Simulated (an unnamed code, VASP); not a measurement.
# Cross-check of GaB3As4 between VASP and the unnamed code, part 2 of 2

Wanted: the spread between two codes on one cell, functional and k mesh. The cell is generated by rule, not measured, and may not be a known phase. The cell is taken from a series of runs on this material, whose earlier steps may have relaxed, scaled, displaced or heated it; both programs get it as it stands.

VASP 6.6.1 and the unnamed code.

So far: The starting structure; the unnamed code: relaxation of cell and atoms, LDA.

**3. VASP: relaxation of cell and atoms, LDA**

Level of this step: LDA; plane waves and PAW (B, Ga_d, As); invented cell (VASP).

The same cell, functional (in two slightly different forms) and mesh now go to VASP, with its own data sets.

Lines of VASP's logs that name or quote its potential files are left out.

The input, INCAR:

```
SYSTEM = GaB3As4
PREC = Accurate
ENCUT = 500
EDIFF = 1E-07
NELM = 120
ISMEAR = 0
SIGMA = 0.01
LREAL = .FALSE.
ALGO = Normal
GGA = CA
NBANDS = 29
LORBIT = 11
LWAVE = .FALSE.
LCHARG = .FALSE.
ISIF = 3
IBRION = 2
NSW = 80
EDIFFG = -0.005
LASPH = .TRUE.
GGA_COMPAT = .FALSE.
NELMIN = 4
EFERMI = MIDGAP
KPAR = 2
```

The input, POSCAR:

```
GaB3As4
1.0
    4.9622230000      0.0000000000      0.0000000000
    0.0000000000      4.9622230000      0.0000000000
    0.0000000000      0.0000000000      4.9622230000
B Ga As
3 1 4
Direct
    0.0000000000      0.0000000000      0.0000000000
    0.5000001008      0.5000001008      0.0000000000
    0.5000001008      0.0000000000      0.5000001008
    0.0000000000      0.5000001008      0.5000001008
    0.2663939126      0.2336061882      0.2336061882
    0.7336060874      0.7663940133      0.2336061882
    0.7336060874      0.2336061882      0.7663940133
    0.2663939126      0.7663940133      0.7663940133
```

The input, KPOINTS:

```
Automatic mesh
0
Gamma
6 6 6
0 0 0
```

PAW data sets: B, Ga_d and As (LDA family, release 64).

Command:

```console
> mpirun -np 2 vasp_std
```

Numbers of over 12 decimals in the logs are rounded to 6 here.

The log of the run:

```text
[banner, memory and clock lines left out]
running    2 mpi-ranks, on    1 nodes
 distrk:  each k-point on    1 cores,    2 groups
 distr:  one band on    1 cores,    1 groups

 POSCAR found type information on POSCAR B GaAs
 POSCAR found :  3 types and       8 ions
 LDA part: xc-table for (Slater(with rela. corr.)+CA(PZ))
 , standard interpolation
 POSCAR, INCAR and KPOINTS ok, starting setup
 FFT: planning ... GRIDC
 FFT: planning ... GRID_SOFT
 FFT: planning ... GRID
 WAVECAR not read
 entering main loop
       N       E                     dE             d eps       ncg     rms          rms(c)
DAV:   1     0.277750537106E+03    0.27775E+03   -0.17968E+04  1193   0.156E+03
DAV:   2    -0.104976611004E+02   -0.28825E+03   -0.27358E+03  1292   0.385E+02
DAV:   3    -0.473104532553E+02   -0.36813E+02   -0.35370E+02  1382   0.111E+02
DAV:   4    -0.488425091484E+02   -0.15321E+01   -0.15215E+01  1519   0.225E+01
DAV:   5    -0.488703684795E+02   -0.27859E-01   -0.27794E-01  1489   0.281E+00    0.865E+00
DAV:   6    -0.473165232521E+02    0.15538E+01   -0.29789E+00  1423   0.117E+01    0.422E+00
DAV:   7    -0.470747883721E+02    0.24173E+00   -0.68357E-01  1496   0.364E+00    0.174E+00
DAV:   8    -0.470371098150E+02    0.37679E-01   -0.80917E-02  1390   0.154E+00    0.214E-01
DAV:   9    -0.470371891668E+02   -0.79352E-04   -0.60104E-03  1467   0.551E-01    0.906E-02
DAV:  10    -0.470372149739E+02   -0.25807E-04   -0.81284E-04  1579   0.181E-01    0.299E-02
DAV:  11    -0.470372047193E+02    0.10255E-04   -0.75422E-05  1459   0.500E-02    0.149E-02
DAV:  12    -0.470372064730E+02   -0.17537E-05   -0.65942E-06  1528   0.150E-02    0.327E-03
DAV:  13    -0.470372066216E+02   -0.14863E-06   -0.61696E-07  1454   0.438E-03    0.661E-04
DAV:  14    -0.470372066245E+02   -0.28640E-08   -0.42913E-08   845   0.151E-03
   1 F= -.47037207E+02 E0= -.47037207E+02  d E =-.470372E+02
[...]
2 F= -.47037883E+02 E0= -.47037883E+02  d E =-.675961E-03
[...]
3 F= -.47038522E+02 E0= -.47038522E+02  d E =-.131566E-02
[...]
4 F= -.47038522E+02 E0= -.47038522E+02  d E =-.131512E-02
 curvature:  -0.29 expect dE=-0.841E-05 dE for cont linesearch -0.772E-06
 ZBRENT: accuracy reached
 trial: gam= 0.03047 g(F)=  0.255E-04 g(S)=  0.307E-05 ort =-0.109E-03 (trialstep = 0.920E+00)
 search vector abs. value=  0.261E-04
 bond charge predicted
       N       E                     dE             d eps       ncg     rms          rms(c)
DAV:   1    -0.470385280907E+02   -0.63012E-05   -0.50566E-04  1255   0.102E-01    0.549E-03
DAV:   2    -0.470385310814E+02   -0.29907E-05   -0.35690E-05  1571   0.278E-02    0.269E-03
DAV:   3    -0.470385310424E+02    0.38953E-07   -0.65912E-07  1591   0.609E-03    0.173E-03
DAV:   4    -0.470385310162E+02    0.26276E-07   -0.73561E-08   852   0.186E-03
   5 F= -.47038531E+02 E0= -.47038531E+02  d E =-.926686E-05
 trial-energy change:   -0.000009  1 .order   -0.000009   -0.000023    0.000006
 step:   0.7542(harm=  0.7412)  dis= 0.00024  next Energy=   -47.038532 (dE=-0.977E-05)
 reached required accuracy - stopping structural energy minimisation
```

Parts of OUTCAR (step 3):

```text
ion  position               nearest neighbor table
   1  0.000  0.000  0.000-   8 2.11   7 2.11   6 2.11   5 2.11
   2  0.500  0.500  0.000-   7 2.11   6 2.11   8 2.11   5 2.11
   3  0.500  0.000  0.500-   6 2.11   7 2.11   8 2.11   5 2.11
   4  0.000  0.500  0.500-   8 2.29   7 2.29   6 2.29   5 2.29
   5  0.266  0.234  0.234-   1 2.11   2 2.11   3 2.11   4 2.29
   6  0.734  0.766  0.234-   3 2.11   2 2.11   1 2.11   4 2.29
   7  0.734  0.234  0.766-   2 2.11   3 2.11   1 2.11   4 2.29
   8  0.266  0.766  0.766-   1 2.11   2 2.11   3 2.11   4 2.29

  LATTYP: Found a simple cubic cell.
 ALAT       =     4.9622230000

 Subroutine GETGRP returns: Found 24 space group operations
 (whereof  8 operations were pure point group operations)

The static configuration has the point symmetry D_2d.
 The point group associated with its full space group is T_d .

 Found     20 irreducible k-points:

   k-points           NKPTS =     20   k-points in BZ     NKDIM =     20   number of bands    NBANDS=     29

   dimension x,y,z NGX =    36 NGY =   36 NGZ =   36
   dimension x,y,z NGXF=    72 NGYF=   72 NGZF=   72

   ENCUT  =  500.0 eV  36.75 Ry    6.06 a.u.   9.05  9.05  9.05*2*pi/ulx,y,z

   NELECT =      42.0000    total number of electrons

 k-points in reciprocal lattice and weights: Automatic mesh
   0.00000000  0.00000000  0.00000000       0.005
   0.16666667  0.00000000  0.00000000       0.028
   0.33333333  0.00000000  0.00000000       0.028
   0.50000000  0.00000000  0.00000000       0.014
   0.16666667  0.16666667  0.00000000       0.056
   0.33333333  0.16666667  0.00000000       0.111
   0.50000000  0.16666667  0.00000000       0.056
   0.33333333  0.33333333  0.00000000       0.056
   0.50000000  0.33333333  0.00000000       0.056
[...]
0.50000000  0.50000000  0.33333333       0.028
   0.50000000  0.50000000  0.50000000       0.005

 average (electrostatic) potential at core
       1 -32.8028       2 -32.8028       3 -32.8028       4 -65.5217       5 -52.3369
       6 -52.3369       7 -52.3369       8 -52.3369

 E-fermi :   6.1667

 k-point     1 :       0.0000    0.0000    0.0000
  band No.  band energies     occupation
    ...
     17       1.9703      2.00000
     18       1.9703      2.00000
     19       5.9539      2.00000
     20       5.9539      2.00000
     21       5.9539      2.00000
     22       6.3796      0.00000
     23       6.8094      0.00000
     24       6.8094      0.00000
     25       6.8094      0.00000
     26       7.4102      0.00000
    ...

 k-point     2 :       0.1667    0.0000    0.0000
  band No.  band energies     occupation
    ...
     17       2.0792      2.00000
     18       2.0792      2.00000
     19       5.0676      2.00000
     20       5.4036      2.00000
     21       5.4036      2.00000
     22       6.7121      0.00000
     23       6.9747      0.00000
     24       7.4852      0.00000
     25       7.4852      0.00000
     26       7.8714      0.00000
    ...

 k-point     3 :       0.3333    0.0000    0.0000
  band No.  band energies     occupation
    ...
     17       2.4472      2.00000
     18       2.4472      2.00000
     19       3.4393      2.00000
     20       4.4604      2.00000
     21       4.4604      2.00000
     22       6.8272      0.00000
     23       7.7212      0.00000
     24       8.2727      0.00000
     25       9.1172      0.00000
     26       9.1172      0.00000
    ...

  Total       -0.0125846     -0.0125846     -0.0125846      0.0000000     -0.0000000      0.0000000
  in kB       -0.1641193     -0.1641193     -0.1641193      0.0000000     -0.0000000      0.0000000
  external PRESSURE =      -0.1641193 kB  Pullay stress =       0.0000000 kB

  energy-cutoff  :      500.00
  volume of cell :      122.85
      direct lattice vectors                 reciprocal lattice vectors
     4.971231208 -0.000000000  0.000000000     0.201157411  0.000000000 -0.000000000
    -0.000000000  4.971231208 -0.000000000     0.000000000  0.201157411 -0.000000000
     0.000000000  0.000000000  4.971231208    -0.000000000  0.000000000  0.201157411

 POSITION                                       TOTAL-FORCE (eV/Angst)
 -----------------------------------------------------------------------------------
      4.97123     -0.00000      0.00000        -0.000000     -0.000000     -0.000000
      2.48562      2.48562      0.00000         0.000000      0.000000     -0.000000
      2.48562      0.00000      2.48562         0.000000      0.000000     -0.000000
      4.97123      2.48562      2.48562        -0.000000      0.000000     -0.000000
      1.32394      1.16168      1.16168         0.001441     -0.001441     -0.001441
      3.64729      3.80956      1.16168        -0.001441      0.001441     -0.001441
      3.64729      1.16168      3.80956        -0.001441     -0.001441      0.001441
      1.32394      3.80956      3.80956         0.001441      0.001441      0.001441
 -----------------------------------------------------------------------------------
    total drift:                               -0.000066     -0.000129     -0.000149

  FREE ENERGIE OF THE ION-ELECTRON SYSTEM (eV)
  ---------------------------------------------------
  free  energy   TOTEN  =       -47.0385310162 eV

  energy  without entropy=      -47.0385310162  energy(sigma->0) =      -47.03853102

 reached required accuracy - stopping structural energy minimisation

 total charge
# of ion       s       p       d       tot
------------------------------------------
    1        0.642   1.100   0.000   1.742
    2        0.642   1.100   0.000   1.742
    3        0.642   1.100   0.000   1.742
    4        0.920   1.095  10.023  12.038
    5        1.188   1.662   0.070   2.920
    6        1.188   1.662   0.070   2.920
    7        1.188   1.662   0.070   2.920
    8        1.188   1.662   0.070   2.920
--------------------------------------------------
tot          7.595  11.045  10.303  28.944

[... 3 further parts left out ...]
```

CONTCAR:

```
GaB3As4
   1.00000000000000
     4.9712312082465928   -0.0000000000000000    0.0000000000000000
    -0.0000000000000000    4.9712312082465928   -0.0000000000000000
     0.0000000000000000    0.0000000000000000    4.9712312082465928
  B               Ga              As
     3     1     4
Direct
     1.0000000000000000    0.0000000000000000    0.0000000000000000
     0.5000001008000012    0.5000001008000012    0.0000000000000000
     0.5000001008000012    0.0000000000000000    0.5000001008000012
     1.0000000000000000    0.5000001008000012    0.5000001008000012
     0.2663205013089040    0.2336795994910973    0.2336795994910973
     0.7336794986910962    0.7663206020089033    0.2336795994910973
     0.7336794986910962    0.2336795994910973    0.7663206020089033
     0.2663205013089040    0.7663206020089033    0.7663206020089033
```

**4. Comparison**

Known differences besides the potentials themselves: the two LDA forms differ slightly; fixed occupations in the unnamed code, narrow Gaussian smearing in VASP; the data sets hold 82 valence electrons in the unnamed code (on its PAW soft_1 files) and 42 in VASP; the cutoff is 420 eV in the unnamed code and 500 eV in VASP; VASP's log shows a relativistic correction to its local exchange, the unnamed code's none; the unnamed code adds a Pulay correction to the stress that steers its cell, VASP none. Total energies have different zeros and are not compared.

Compared:

```tsv
quantity	unnamed code	VASP	difference
volume (Å³)	122.16	122.85	-0.57 %
edge a after relaxation, in the typed setting (Å)	4.962	4.971	-0.19 %
```

**5. Results**

| Property | Result |
| --- | --- |
| difference in volume (relaxation of cell and atoms, LDA) | -0.57 % |

**Reading.** The difference in volume is -0.57 % (relaxation of cell and atoms, LDA), within the 1.2 % picked in this series as the mark of a large difference, as far as the stopping tolerances let one tell. The data sets hold unlike numbers of valence electrons (82 in the unnamed code and 42 in VASP), so part of the differences may come from the potentials. Such differences can come from data sets, numerical settings and the points named under the comparisons, not from the functional's error against experiment.

[Lines on the potential files, build, host, timing and source positions are cut from VASP's logs without a mark.]

[Logs are printed without paths, hosts, clocks, repeated set-up lines and the standing remarks that a program may print on its own settings, such as how far it seeks lower states.]

[Hosts, paths, dates, database ids (printed as entryN), source tags and the programs' standing remarks are cut or masked in the printed files.]

[VASP runs that did not converge can be left out without a line of their own.]
